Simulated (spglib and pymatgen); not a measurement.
```cif
data_Mg2Nd4
_chemical_formula_sum 'Nd4 Mg2'
_space_group_name_H-M_alt 'I4/mmm'
_space_group_IT_number 139
_space_group_name_Hall '-I 4 2'
_cell_length_a 3.85855
_cell_length_b 3.85855
_cell_length_c 12.80111
_cell_angle_alpha 90.000
_cell_angle_beta 90.000
_cell_angle_gamma 90.000
loop_
_atom_site_label
_atom_site_type_symbol
_atom_site_symmetry_multiplicity
_atom_site_Wyckoff_symbol
_atom_site_fract_x
_atom_site_fract_y
_atom_site_fract_z
_atom_site_occupancy
Nd1 Nd 4 e 0.00000 0.00000 0.34494 1
Mg1 Mg 2 a 0.00000 0.00000 0.00000 1
```

### Question
Decompose the zone-centre vibrations into irreducible representations and say which are IR or Raman active.

### Answer
Point group 4/mmm, 3 atoms in the primitive cell, 9 modes. Γ = A1g + Eg + 2A2u + 2Eu. Acoustic: A2u + Eu. IR active: A2u + Eu. Raman active: A1g + Eg. Silent: none. (Labels as in phonopy's character tables, standard setting.)

The structure is the DFT-relaxed one (GGA, GGA+U or r2SCAN) of Materials Project entry mp-1186250. By spglib and pymatgen, symprec 0.01 Å.
